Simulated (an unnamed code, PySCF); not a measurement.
Isomers of C3H8O. Isolated molecules, 0 K electronic values unless said otherwise. One relaxed conformer stands for each flexible species; it need not be the lowest. Strings in code marks are SMILES.

Quantity: vertical ionisation energy (energy after one electron is removed minus that of the parent at the parent's geometry), in eV.

Level 1: frozen-core CCSD(T)/cc-pVTZ // PBE0-D3(BJ)/def2-TZVP (unnamed code)
Level 2: PBE/6-31G* // PBE0-D3(BJ)/def2-TZVP (PySCF)
Level 3: minus the HOMO energy of B3LYP/6-31G* // PBE0-D3(BJ)/def2-TZVP (PySCF)
Level 4: minus the HOMO energy of ωB97X-D3(BJ)/def2-TZVP // PBE0-D3(BJ)/def2-TZVP (PySCF)

```tsv
species	level 1	level 2	level 3	level 4
`CC(C)O` (C–C–O–H torsion 53°)	10.46	9.63	…	…
`CCOC` (C–C–O–C torsion 72°)	9.84	9.24	6.76	9.87
`CCCO` (C–C–C–O torsion -180°, C–C–O–H torsion 180°)	…	9.69	7.09	10.38
```

Problem. What belongs in the gaps?

Solution. 
- `CC(C)O` (C–C–O–H torsion 53°), level 3: 7.07
- `CC(C)O` (C–C–O–H torsion 53°), level 4: 10.34
- `CCCO` (C–C–C–O torsion -180°, C–C–O–H torsion 180°), level 1: 10.62
